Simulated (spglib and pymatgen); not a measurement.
Space group Pnma (No. 62); a = 7.815 Å, b = 3.782 Å, c = 13.054 Å, α = β = γ = 90.00°

```json
[
 {"atom": "Nd", "site": "4c", "symmetry": ".m.", "x": "0.0887", "y": "0.2500", "z": "0.8278"},
 {"atom": "Cr", "site": "4c", "symmetry": ".m.", "x": "0.3385", "y": "0.2500", "z": "0.0517"},
 {"atom": "S", "site": "4c", "symmetry": ".m.", "x": "0.0119", "y": "0.7500", "z": "0.3932"},
 {"atom": "S", "site": "4c", "symmetry": ".m.", "x": "0.3395", "y": "0.2500", "z": "0.4935"},
 {"atom": "S", "site": "4c", "symmetry": ".m.", "x": "0.1940", "y": "0.2500", "z": "0.2122"}
]
```

Problem. Which reflections appear in the electron diffraction pattern down [210]?

Solution. one of each Friedel pair, out to 0.76 1/Å (kinematic intensities, thin crystal, no double diffraction; above 0.5 % of the strongest):

```
hkl      g (1/Å)  d (Å)  I (%)
-------  -------  -----  -----
002        0.153  6.527    3.1
004        0.306  3.264    0.6
006        0.460  2.176     99
1 -2 1     0.549  1.820    0.6
1 -2 -1    0.549  1.820    0.6
1 -2 3     0.591  1.693     41
1 -2 -3    0.591  1.693     41
008        0.613  1.632     35
1 -2 4     0.624  1.601     22
1 -2 -4    0.624  1.601     22
1 -2 5     0.665  1.503    100
1 -2 -5    0.665  1.503    100
1 -2 6     0.712  1.404     19
1 -2 -6    0.712  1.404     19
1 -2 7     0.764  1.309     11
1 -2 -7    0.764  1.309     11
```

Coordinates from mp-15931 of the Materials Project (computed, not measured). (spglib and pymatgen; tolerance 0.01 Å.)
